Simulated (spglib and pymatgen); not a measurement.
Space group I4/mmm (No. 139); a = 6.770 Å, b = 6.770 Å, c = 5.341 Å, α = 90.00°, β = 90.00°, γ = 90.00°

| atom | site | symmetry | x | y | z |
|---|---|---|---|---|---|
| Yb | 2a | 4/mmm | 0.0000 | 0.0000 | 0.0000 |
| Al | 8h | m.2m | 0.3044 | 0.3044 | 0.0000 |
| Mo | 4d | -4m2 | 0.0000 | 0.5000 | 0.2500 |

The cell is strained by +2 % along [110]; perpendicular directions and fractional coordinates are kept.

**Question.** Give the symmetry of the changed crystal and its independent sites.

**Answer.** Orthorhombic, point group mmm (order 8, from 16), Pearson symbol oF28. Sites in one of the equivalent settings:

Space group Fmmm (No. 69); a = 5.3413 Å, b = 9.5747 Å, c = 9.7662 Å, α = β = γ = 90.00°

```json
[
 {"atom": "Yb", "site": "4a", "symmetry": "mmm", "x": "0.0000", "y": "0.0000", "z": "0.0000"},
 {"atom": "Al", "site": "8i", "symmetry": "mm2", "x": "0.0000", "y": "0.0000", "z": "0.3044"},
 {"atom": "Al", "site": "8h", "symmetry": "m2m", "x": "0.0000", "y": "0.3044", "z": "0.0000"},
 {"atom": "Mo", "site": "8f", "symmetry": "222", "x": "0.2500", "y": "0.2500", "z": "0.2500"}
]
```

Structure: Materials Project mp-4410, relaxed with DFT. Worked out with spglib and pymatgen to 0.01 Å.
